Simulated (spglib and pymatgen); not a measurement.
## HfZn$_{2}$ in P6₃/mmc

Space group P6₃/mmc (No. 194); a = 5.161 Å, b = 5.161 Å, c = 16.761 Å, α = 90.00°, β = 90.00°, γ = 120.00°

```tsv
atom	site	symmetry	x	y	z
Hf	4e	3m.	0.0000	0.0000	0.0920
Hf	4f	3m.	0.6667	0.3333	0.1562
Zn	4f	3m.	0.3333	0.6667	0.1269
Zn	6g	.2/m.	0.5000	0.5000	0.5000
Zn	6h	mm2	0.1616	0.3232	0.2500
```

In the conventional cell, repeated periodically, the Zn atom at (0.3333, 0.6667, 0.1269) of the first cell is replaced by Sc; no atom relaxes.

Question: Give the symmetry of the changed crystal and its independent sites.

Answer: Trigonal, point group 3m (order 6, from 24), Pearson symbol hP24. Sites in one of the equivalent settings:

Space group P3m1 (No. 156); a = b = 5.161 Å, c = 16.761 Å, α = β = 90.00°, γ = 120.00°

```tsv
atom	site	symmetry	x	y	z
Hf	1a	3m.	0.0000	0.0000	0.4080
Hf	1a	3m.	0.0000	0.0000	0.5920
Hf	1a	3m.	0.0000	0.0000	0.9080
Hf	1a	3m.	0.0000	0.0000	0.0920
Hf	1b	3m.	0.3333	0.6667	0.6562
Hf	1c	3m.	0.6667	0.3333	0.3438
Hf	1c	3m.	0.6667	0.3333	0.1562
Hf	1b	3m.	0.3333	0.6667	0.8438
Zn	1b	3m.	0.3333	0.6667	0.3731
Zn	1c	3m.	0.6667	0.3333	0.6269
Zn	1c	3m.	0.6667	0.3333	0.8731
Sc	1b	3m.	0.3333	0.6667	0.1269
Zn	3d	.m.	0.5000	0.5000	0.5000
Zn	3d	.m.	0.0000	0.5000	0.0000
Zn	3d	.m.	0.1616	0.3232	0.2500
Zn	3d	.m.	0.3232	0.1616	0.7500
```

Coordinates from mp-1192084 of the Materials Project (computed, not measured). (spglib and pymatgen; tolerance 0.01 Å.)
